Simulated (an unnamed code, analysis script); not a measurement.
# Dzyaloshinskii–Moriya energy of 1 ML Ni on Au(001), 2 substrate layers, part 2 of 2

Spirals of both senses are solved with spin–orbit coupling in a supercell of 1 ML Ni on Au(001), 2 substrate layers. Their difference is twice the DM energy of one of them.

unnamed code; LDA, PAW set soft_2 (files made for PBE).

So far. Step 3 (The same state on a denser mesh): The run ends ferromagnetic, with a net moment of 0.608 μB a cell, against 0.618 μB on the first mesh. Step 4 (Cycloid, from the normal towards q): The largest moment is 0.413 μB, and the net moment 0.006 μB.

## 4. Cycloid, from the normal towards q (continued)

Level of this step: unnamed-code DFT on spinors with spin-orbit coupling, a commensurate spiral in a supercell with locked directions; LDA, PAW default (unnamed code).

Spin moment in the atom's sphere by atom:

| atom | x (μB) | y (μB) | z (μB) | size |
| --- | --- | --- | --- | --- |
| Au1 | 0.000 | 0.000 | -0.004 | 0.004 |
| Au2 | -0.003 | 0.000 | 0.002 | 0.004 |
| Au3 | 0.003 | 0.000 | 0.002 | 0.004 |
| Au4 | 0.010 | 0.000 | 0.006 | 0.012 |
| Au5 | 0.000 | 0.000 | -0.012 | 0.012 |
| Au6 | -0.010 | 0.000 | 0.006 | 0.012 |
| Ni7 | 0.000 | 0.000 | 0.406 | 0.406 |
| Ni8 | 0.357 | 0.000 | -0.206 | 0.413 |
| Ni9 | -0.357 | 0.000 | -0.206 | 0.413 |

## 5. Cycloid, from the normal against q

The same cycloid turning the other way: exchange and anisotropy cost the same, and only the Dzyaloshinskii–Moriya term changes sign.

The input, input.yaml:

```yaml
crystal:
  lattice:
    - [8.633775, 0.0, 0.0]
    - [0.0, 2.877925, 0.0]
    - [0.0, 0.0, 17.777301]
  atoms:
    - { symbol: Au, position: [0.0, 0.0, 0.3999920746] }
    - { symbol: Au, position: [0.3333333333, 0.0, 0.3999920746] }
    - { symbol: Au, position: [0.6666666667, 0.0, 0.3999920746] }
    - { symbol: Au, position: [0.1666666667, 0.5, 0.5116627421] }
    - { symbol: Au, position: [0.5, 0.5, 0.5116627421] }
    - { symbol: Au, position: [0.8333333333, 0.5, 0.5116627421] }
    - { symbol: Ni, position: [0.0, 0.0, 0.5965771834], spin: 0.59, spin_axis: [0.0, 0.0, 1.0] }
    - { symbol: Ni, position: [0.3333333333, 0.0, 0.5965771834], spin: 0.59, spin_axis: [-0.866025, 0.0, -0.5] }
    - { symbol: Ni, position: [0.6666666667, 0.0, 0.5965771834], spin: 0.59, spin_axis: [0.866025, 0.0, -0.5] }
kpoints:
  mp_grid: { grid: [7, 19, 1] }
hamiltonian:
  xc: lda
scf:
  occupations: { method: fermi_dirac, width: 0.1 }
  max_iter: 120
  convergence: { dr2_threshold: 1.0e-08 }
basis:
  ecutwfc: 350.0
magnetization:
  noncollinear: true
  spin_orbit: true
  spin_locking: { lock_directions: true }
output:
  hubbard: { sites: [{ species: Au, l: d }, { species: Ni, l: d }] }
```

Started as:

```console
$ dft run input.yaml --threads 4 --pin off --max-ram 16384MiB --backend cpu --events-out ev --progress --plain --runs-dir out
```

Numbers of over 12 decimals in the logs are rounded to 6 here.

The log of the run:

```text
[...]
Crystal: 9 atoms, lattice volume = 441.719 Å³
Basis set: ecut = 350 eV, 6601 PW (Γ)
Bands: 202, of which v1, the nominal top of the filled ones, is band 168 counted from 1 (167 counted from 0)
Symmetry: 2 space group operations + 2 with time reversal
[...]
k-points: 40 of 133 (time reversal used)
[...]
Au4 d_5D: site group C4v (4mm); on the run's cell C2v (mm2)
[...]
Au5 d_5D: site group C4v (4mm); on the run's cell C2v (mm2)
[...]
Ni6 d_3D: site group C4v (4mm); on the run's cell C2v (mm2)
[...]
Ni7 d_3D: site group C4v (4mm); on the run's cell C2v (mm2)
[...]
Ni8 d_3D: site group C4v (4mm); on the run's cell C2v (mm2)
[...]
[key lines of the parts left out:]
SCF converged after 37 iterations
Magnetization: |M| = 0.0041 μB,  M = (-0.0000, -0.0000, -0.0041) μB
Free energy (F): -94719.599171 eV
Fermi energy:    2.390073 eV
```

Run time: 21 min. Hardware: 4 threads of Arm Neoverse V2, shared host; peak memory 6.1 GiB.

The largest moment is 0.415 μB, and the net moment 0.004 μB.

Spin moment in the atom's sphere by atom:

| atom | x (μB) | y (μB) | z (μB) | size |
| --- | --- | --- | --- | --- |
| Au1 | 0.000 | 0.000 | -0.004 | 0.004 |
| Au2 | 0.003 | 0.000 | 0.002 | 0.004 |
| Au3 | -0.003 | 0.000 | 0.002 | 0.004 |
| Au4 | -0.009 | 0.000 | 0.005 | 0.010 |
| Au5 | 0.000 | 0.000 | -0.011 | 0.011 |
| Au6 | 0.009 | 0.000 | 0.005 | 0.010 |
| Ni7 | 0.000 | 0.000 | 0.411 | 0.411 |
| Ni8 | -0.360 | 0.000 | -0.207 | 0.415 |
| Ni9 | 0.360 | 0.000 | -0.207 | 0.415 |

## 6. Parallel, along the normal

input.yaml, as its differences from that of step 5:

```diff
@@ -13,4 +13,4 @@
     - { symbol: Ni, position: [0.0, 0.0, 0.5965771834], spin: 0.59, spin_axis: [0.0, 0.0, 1.0] }
-    - { symbol: Ni, position: [0.3333333333, 0.0, 0.5965771834], spin: 0.59, spin_axis: [-0.866025, 0.0, -0.5] }
-    - { symbol: Ni, position: [0.6666666667, 0.0, 0.5965771834], spin: 0.59, spin_axis: [0.866025, 0.0, -0.5] }
+    - { symbol: Ni, position: [0.3333333333, 0.0, 0.5965771834], spin: 0.59, spin_axis: [0.0, 0.0, 1.0] }
+    - { symbol: Ni, position: [0.6666666667, 0.0, 0.5965771834], spin: 0.59, spin_axis: [0.0, 0.0, 1.0] }
 kpoints:
```

The log of the run:

```text
[...]
Crystal: 9 atoms, lattice volume = 441.719 Å³
Basis set: ecut = 350 eV, 6601 PW (Γ)
Bands: 202, of which v1, the nominal top of the filled ones, is band 168 counted from 1 (167 counted from 0)
Symmetry: 6 space group operations + 6 with time reversal
[...]
k-points: 40 of 133 (time reversal used)
[...]
Ni6 d_3D: site group C4v (4mm); on the run's cell C2v (mm2)
  Ni6 d_3D spinor Tr n = 8.9416  λ = 0.793 0.806 0.834 0.854 0.906 0.920 0.945 0.948 0.958 0.978  [2× xy 0.45 E3/2(1.00)/E1/2(1.00) | yz 0.49 E1/2(1.00)/E1/2(1.00) | x2-y2 0.90 E3/2(1.00)/E1/2(1.00) | 2× xy 0.47 E3/2(0.50)/E1/2(1.00) | 4× z2 0.27 E3/2(0.50)/E1/2(1.00)]
  Ni7 d_3D: site group C4v (4mm); on the run's cell C2v (mm2)
[...]
Ni8 d_3D: site group C4v (4mm); on the run's cell C2v (mm2)
[...]
[key lines of the parts left out:]
SCF converged after 27 iterations
Magnetization: |M| = 1.6797 μB,  M = (-0.0000, +0.0000, +1.6797) μB
Free energy (F): -94719.624446 eV
Fermi energy:    2.402332 eV
```

It took 17 min on 4 threads; peak memory 6.1 GiB.

The largest moment is 0.543 μB, and the net moment 1.68 μB.

## 7. The senses compared

Energies of the textures:

| texture | energy (meV a small cell) |
| --- | --- |
| cycloid, from the normal towards q | 0.0147 |
| cycloid, from the normal against q | 0 |
| parallel, along the normal | -8.425 |

## 8. Summary of results

```json
{
 "cycloids, towards q less against q": "0.015 meV a small cell",
 "wavelength": "8.63 Å",
 "turn a cell": "120°"
}
```

What this shows: The two cycloids have one energy within 0.02 meV a small cell, so no Dzyaloshinskii–Moriya term is resolved at this period. The parallel state lies 8.42 meV under the lower cycloid. Extrapolated to zero smearing, the difference between the two cycloids is 0.27 meV, so the smearing bears on it. A short period weighs near neighbours most and does not give the long-wavelength DM constant. The 3 supercell runs took 60 min of wall time, added up. The cutoff lies under the one recommended for these files, as the program warns. Energies are free energies at a smearing of 0.1 eV, and with partly filled levels differences shift, at times strongly, as the smearing goes to zero.

[Logs and program files are shortened in this print: banners, set-up blocks, solver, clock and traceback lines can be left out without a mark of their own.]

[Logs are printed without paths, hosts, clocks, repeated set-up lines and the standing remarks that a program may print on its own settings, such as how far it seeks lower states.]

[Hosts, paths, dates, database ids (printed as entryN), source tags and the programs' standing remarks are cut or masked in the printed files.]
